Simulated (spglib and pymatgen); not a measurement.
**Pr2MgPd2 in P4/mbm**

Space group P4/mbm (No. 127); a = b = 7.761 Å, c = 4.043 Å, α = β = γ = 90.00°

```json
[
 {"atom": "Pr", "site": "4h", "symmetry": "m.2m", "x": "0.1724", "y": "0.3276", "z": "0.5000"},
 {"atom": "Mg", "site": "2a", "symmetry": "4/m..", "x": "0.0000", "y": "0.0000", "z": "0.0000"},
 {"atom": "Pd", "site": "4g", "symmetry": "m.2m", "x": "0.3709", "y": "0.1291", "z": "0.0000"}
]
```

All Mg atoms are moved by 0.15 Å along [110], the rest is kept.

Question: What space group results, and how do the sites split?

Answer: Orthorhombic, point group mm2 (order 4, from 16), Pearson symbol oS20. Geometry alone; nothing is said of energy. Sites in one of the equivalent settings:

Space group Amm2 (No. 38); a = 4.0434 Å, b = c = 10.9762 Å, α = β = γ = 90.00°

```json
[
 {"atom": "Pr", "site": "2b", "symmetry": "mm2", "x": "0.5000", "y": "0.5000", "z": "0.6724"},
 {"atom": "Pr", "site": "2b", "symmetry": "mm2", "x": "0.5000", "y": "0.5000", "z": "0.3276"},
 {"atom": "Pr", "site": "4e", "symmetry": "m..", "x": "0.5000", "y": "0.1724", "z": "0.5000"},
 {"atom": "Mg", "site": "4d", "symmetry": "m..", "x": "0.0000", "y": "0.2500", "z": "0.2637"},
 {"atom": "Pd", "site": "2a", "symmetry": "mm2", "x": "0.0000", "y": "0.0000", "z": "0.6291"},
 {"atom": "Pd", "site": "2a", "symmetry": "mm2", "x": "0.0000", "y": "0.0000", "z": "0.3708"},
 {"atom": "Pd", "site": "4d", "symmetry": "m..", "x": "0.0000", "y": "0.1291", "z": "0.0000"}
]
```

Structure: Materials Project mp-1205716, relaxed with DFT. (spglib and pymatgen; tolerance 0.01 Å.)
